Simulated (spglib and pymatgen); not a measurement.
## NdAl₂Pt₃: one structure

Input:

```cif
data_Al2NdPt3
_chemical_formula_sum 'Nd1 Al2 Pt3'
_space_group_name_H-M_alt 'P 1'
_space_group_IT_number 1
_cell_length_a 5.58177
_cell_length_b 5.58177
_cell_length_c 3.95632
_cell_angle_alpha 90.000
_cell_angle_beta 90.000
_cell_angle_gamma 120.000
loop_
_space_group_symop_operation_xyz
  'x, y, z'
loop_
_atom_site_label
_atom_site_type_symbol
_atom_site_fract_x
_atom_site_fract_y
_atom_site_fract_z
_atom_site_occupancy
Nd1 Nd 0.00000 0.00000 0.00000 1
Al1 Al 0.33333 0.66667 0.00000 1
Al2 Al 0.66667 0.33333 0.00000 1
Pt1 Pt 0.50000 0.00000 0.50000 1
Pt2 Pt 0.50000 0.50000 0.50000 1
Pt3 Pt 0.00000 0.50000 0.50000 1
```

Task: Determine the space group and list the independent atoms.

Result: Hexagonal, point group 6/mmm, Pearson symbol hP6; the primitive cell holds 6 atoms. Sites, in one of the equivalent choices of origin:

Space group P6/mmm (No. 191); a = b = 5.582 Å, c = 3.956 Å, α = β = 90.00°, γ = 120.00°

```tsv
atom	site	symmetry	x	y	z
Nd	1a	6/mmm	0.0000	0.0000	0.0000
Al	2c	-6m2	0.3333	0.6667	0.0000
Pt	3g	mmm	0.5000	0.5000	0.5000
```

Coordinates from mp-1220172 of the Materials Project (computed, not measured). Analysis: spglib and pymatgen, 0.01 Å.
